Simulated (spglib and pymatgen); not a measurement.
```cif
data_Co4Mg8O32V8
_chemical_formula_sum 'Mg8 V8 Co4 O32'
_space_group_name_H-M_alt 'Cmce'
_space_group_IT_number 64
_space_group_name_Hall '-C 2ac 2'
_cell_length_a 6.11748
_cell_length_b 11.61230
_cell_length_c 8.40627
_cell_angle_alpha 90.000
_cell_angle_beta 90.000
_cell_angle_gamma 90.000
loop_
_space_group_symop_operation_xyz
  'x, y, z'
  '-x, -y, -z'
  '-x+1/2, -y, z+1/2'
  'x+1/2, y, -z+1/2'
  'x, -y, -z'
  '-x, y, z'
  '-x+1/2, y, -z+1/2'
  'x+1/2, -y, z+1/2'
  'x+1/2, y+1/2, z'
  '-x+1/2, -y+1/2, -z'
  '-x, -y+1/2, z+1/2'
  'x, y+1/2, -z+1/2'
  'x+1/2, -y+1/2, -z'
  '-x+1/2, y+1/2, z'
  '-x, y+1/2, -z+1/2'
  'x, -y+1/2, z+1/2'
loop_
_atom_site_label
_atom_site_type_symbol
_atom_site_symmetry_multiplicity
_atom_site_Wyckoff_symbol
_atom_site_fract_x
_atom_site_fract_y
_atom_site_fract_z
_atom_site_occupancy
Mg1 Mg 8 e 0.25000 0.13481 0.25000 1
V1 V 8 f 0.00000 0.37954 0.37980 1
Co1 Co 4 b 0.50000 0.50000 0.50000 1
O1 O 16 g 0.23025 0.11675 0.99995 1
O2 O 8 f 0.00000 0.25105 0.27286 1
O3 O 8 f 0.00000 0.00307 0.25438 1
```

**Question.** Do the factor-group analysis of the Γ-point phonons.

**Answer.** Point group mmm, 26 atoms in the primitive cell, 78 modes. Γ = 10Ag + 8B1g + 7B2g + 11B3g + 8Au + 13B1u + 12B2u + 9B3u. Acoustic: B1u + B2u + B3u. IR active: 12B1u + 11B2u + 8B3u. Raman active: 10Ag + 8B1g + 7B2g + 11B3g. Silent: 8Au. (Labels as in phonopy's character tables, standard setting.)

Coordinates from mp-1222196 of the Materials Project (computed, not measured). Worked out with spglib and pymatgen to 0.01 Å.
